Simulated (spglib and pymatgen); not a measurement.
Simulated powder pattern, Cu Kα1, λ = 1.54056 Å (kinematic, ideal powder, no thermal factors, no anomalous dispersion; the 14 strongest lines at most, above 1 %, up to 2θ = 90°):

```json
[
 {"2θ (°)": "18.37", "I/Imax (%)": "28"},
 {"2θ (°)": "29.42", "I/Imax (%)": "100"},
 {"2θ (°)": "29.74", "I/Imax (%)": "92"},
 {"2θ (°)": "30.15", "I/Imax (%)": "99"},
 {"2θ (°)": "30.22", "I/Imax (%)": "94"},
 {"2θ (°)": "34.45", "I/Imax (%)": "41"},
 {"2θ (°)": "34.64", "I/Imax (%)": "41"},
 {"2θ (°)": "34.84", "I/Imax (%)": "56"},
 {"2θ (°)": "48.86", "I/Imax (%)": "24"},
 {"2θ (°)": "49.64", "I/Imax (%)": "26"},
 {"2θ (°)": "49.70", "I/Imax (%)": "29"},
 {"2θ (°)": "49.96", "I/Imax (%)": "30"},
 {"2θ (°)": "50.19", "I/Imax (%)": "24"},
 {"2θ (°)": "50.44", "I/Imax (%)": "28"}
]
```

Problem. Which structure gives this pattern?
A) ZrPbO3, Pm-3m (No. 221), a = b = c = 4.2089 Å, α = β = γ = 90.00°
B) Tm4Zr3O12, P-1 (No. 2), a = 6.2635 Å, b = 6.2963 Å, c = 6.4431 Å, α = 99.81°, β = 98.87°, γ = 99.45°
C) K4ZrO4, P-1 (No. 2), a = 6.5537 Å, b = 6.5606 Å, c = 9.7762 Å, α = 72.07°, β = 80.16°, γ = 67.13°
D) Lu4Zr3O12, P-1 (No. 2), a = 6.2504 Å, b = 6.2589 Å, c = 6.3667 Å, α = 99.64°, β = 99.07°, γ = 99.47°

Solution. B, Tm4Zr3O12, P-1 (No. 2), a = 6.2635 Å, b = 6.2963 Å, c = 6.4431 Å, α = 99.81°, β = 98.87°, γ = 99.45°

Other candidates: Lu4Zr3O12, DFT-relaxed, Materials Project mp-1222825; K4ZrO4, DFT-relaxed, Materials Project mp-1211624; ZrPbO3, DFT-relaxed, Materials Project mp-1068577.

The structure is the DFT-relaxed one (GGA, GGA+U or r2SCAN) of Materials Project entry mp-1216821. By spglib and pymatgen, symprec 0.01 Å.
